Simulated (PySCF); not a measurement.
Gas-phase reaction: c-Si3H6 + 2 H + C3H7 (i-propyl) = 3 CH3SiH2

Method: PySCF energies plus ideal-gas RRHO corrections (1 bar). † marks an energy on the PBE0/def2-TZVP geometry and frequencies; other levels use their own. Open shells (unrestricted): H (multiplicity 2), C3H7 (i-propyl) (multiplicity 2), CH3SiH2 (multiplicity 2); the rest are closed-shell singlets. c-Si3H6, CH3SiH2: computed as isolated molecules; such fragments, hydroxides, amides, oligomers or adducts are transient or little studied in the gas.

PBE0/def2-TZVP gives ΔH°(298 K) = -338 kJ.

What do r2SCAN/def2-TZVP†, M06-2X/def2-TZVP†, ωB97X-V/def2-TZVP† give?

r2SCAN/def2-TZVP†: -356 kJ; M06-2X/def2-TZVP†: -378 kJ; ωB97X-V/def2-TZVP†: -338 kJ. For scale, ΔH°(298 K) is -338 kJ at this level, -351 kJ at ωB97M-V/def2-TZVP†, and runs from -478 to -316 kJ over the 19 levels computed († marks an energy on the PBE0/def2-TZVP geometry).
